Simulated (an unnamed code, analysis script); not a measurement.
```xyz
4
Lattice="3.976 0.000 0.000 -1.988 3.443 0.000 0.000 0.000 6.432" Properties=species:S:1:pos:R:3 pbc="T T T" subject="Energy of spin spirals in MnS (Rambergite)" method="PBE, PAW set soft_2; spin spirals by the generalised Bloch theorem, no spin–orbit coupling (and 2 further levels or steps)" program="unnamed code and analysis script 1" settings_of_one_run="cutoff 420 eV, 12×12×4 k-mesh, Fermi-Dirac occupations, smearing width 0.05 eV, cone angle 90 °, directions locked on, wavevectors 8, starting moments 4.05 -4.05 0 0 μB" cost="10 runs, 55 min in all on 1 thread of Arm Neoverse V1, shared host (the runs of this entry)" notes="The database entry behind the starting cell differs from later determinations by our own check (about 0.3 % short against later determinations). In doubt: warnings of the run leave room for a lower electronic state (unnamed code), so energies may not be the lowest and differences between runs may mislead. The program’s warnings: symmetry auto disabled. No spin model is given, since this treatment keeps to cells with one magnetic atom. States with other phases between the sublattices can lie lower than any point of this path. Without a U, semilocal functionals delocalise the d or f electrons of such compounds, which shrinks moments, overestimates superexchange, narrows or closes the gap and can change the order." lowest_point_of_the_path="q = (0.333, 0.333, 0), -89.2 meV a magnetic atom from q = 0" highest_point="75.3 meV a magnetic atom"
Mn    0.000    2.296    0.000
Mn    1.988    1.148    3.216
S     0.000    2.296    2.476
S     1.988    1.148    5.692
```

[Logs and program files are shortened in this print: banners, set-up blocks, solver, clock and traceback lines can be left out without a mark of their own.]

[Logs are printed without paths, hosts, clocks, repeated set-up lines and the standing remarks that a program may print on its own settings, such as how far it seeks lower states.]

[Hosts, paths, dates, database ids (printed as entryN), source tags and the programs' standing remarks are cut or masked in the printed files.]
